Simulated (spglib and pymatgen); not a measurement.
Simulated powder pattern, Co Kα, λ = 1.79026 Å (kinematic, ideal powder, no thermal factors, no anomalous dispersion; the 14 strongest lines at most, above 1 %, up to 2θ = 90°):

```tsv
2θ (°)	I/Imax (%)
25.58	22
25.59	21
25.60	21
36.45	100
36.50	50
36.52	50
36.54	49
36.55	49
45.10	26
52.56	28
52.58	28
52.60	28
65.67	20
65.82	20
```

Question: Which structure gives this pattern?
A) MgTe(PbO3)2, P1 (No. 1), a = 5.7087 Å, b = 5.7101 Å, c = 5.7137 Å, α = 60.14°, β = 60.15°, γ = 60.08°
B) CdTe(Pb3O5)2, C222₁ (No. 20), a = 9.3088 Å, b = 11.7540 Å, c = 11.5158 Å, α = β = γ = 90.00°
C) Fe2Te2(PbO4)3, Cc (No. 9), a = 10.0412 Å, b = 15.6325 Å, c = 7.3190 Å, α = γ = 90.00°, β = 111.47°

Answer: A, MgTe(PbO3)2, P1 (No. 1), a = 5.7087 Å, b = 5.7101 Å, c = 5.7137 Å, α = 60.14°, β = 60.15°, γ = 60.08°

Other candidates: CdTe(Pb3O5)2, DFT-relaxed, Materials Project mp-1203009; Fe2Te2(PbO4)3, DFT-relaxed, Materials Project mp-1225390.

The structure is the DFT-relaxed one (GGA, GGA+U or r2SCAN) of Materials Project entry mp-1222171. (spglib and pymatgen; tolerance 0.01 Å.)
